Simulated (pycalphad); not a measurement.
Source of the numbers: pycalphad with the COST 507 light-alloy database (1999); pressure 1 atm. The database dates from 1999; later assessments differ in places, in temperatures and in the compounds included. The system is extrapolated from its subsystems; higher-order compounds may be missing. Amounts are mole fractions of atoms. Kinetics are ignored, which matters at the lower temperatures.

### Question
Give the equilibrium state of Al-1.076Fe-2.536Mg-3.176Mn (wt.%) at 552 °C.

### Answer
```
T = 825.00 K, P = 101325 Pa, N = 1 mol of atoms
G = -34368 J/mol, H = 12202 J/mol, S = 56.45 J/(mol K)  (SER reference)
chemical potentials (J/mol): Al -31794, Fe -144999, Mg -52990, Mn -117724
phase             fraction      x(Al)      x(Fe)      x(Mg)      x(Mn)
FCC_A1              0.8584     0.9654    9.9e-06     0.0334     0.0011
AL6MN               0.1416     0.8571     0.0374       none     0.1055
```

### Question
Give the equilibrium state of Al-1.076Fe-2.536Mg-3.176Mn (wt.%) at 177 °C.

### Answer
fcc, fraction 0.846, with <0.01 Fe, 2.8 Mg, <0.01 Mn wt.%; AL6MN, fraction 0.148, with 6.4 Fe, no Mg, 19.0 Mn wt.%; ALMG_BETA, fraction 0.006, with no Fe, 36.4 Mg, no Mn wt.%.

Database names, with the compositions (at.%) that they take in these runs: AL6MN: Al 86 Mn 10 Fe 4; ALMG_BETA: Al 61 Mg 39. FCC_A1 is fcc. An entry "none" or "no" means that the model of the phase leaves that element out.
